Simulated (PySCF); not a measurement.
Gas-phase reaction: H₃SiPH₂ + N ⇌ P + H₃SiNH₂

Method: PySCF energies plus ideal-gas RRHO corrections (1 bar). † marks an energy on the PBE0/def2-TZVP geometry and frequencies; other levels use their own. Open shells (unrestricted): N (multiplicity 4), P (multiplicity 4); the rest are closed-shell singlets. H₃SiNH₂: computed as isolated molecules; such fragments, hydroxides, amides, oligomers or adducts are transient or little studied in the gas.

LDA/def2-TZVP† gives ΔH°(298 K) = -267 kJ.

Q: What do PBE/def2-SVP, BLYP/def2-TZVP†, r2SCAN/def2-TZVP† give?

A: PBE/def2-SVP: -239 kJ; BLYP/def2-TZVP†: -240 kJ; r2SCAN/def2-TZVP†: -216 kJ. For scale, ΔH°(298 K) is -267 kJ at this level, -222 kJ at ωB97M-V/def2-TZVP†, and runs from -485 to -120 kJ over the 20 levels computed.
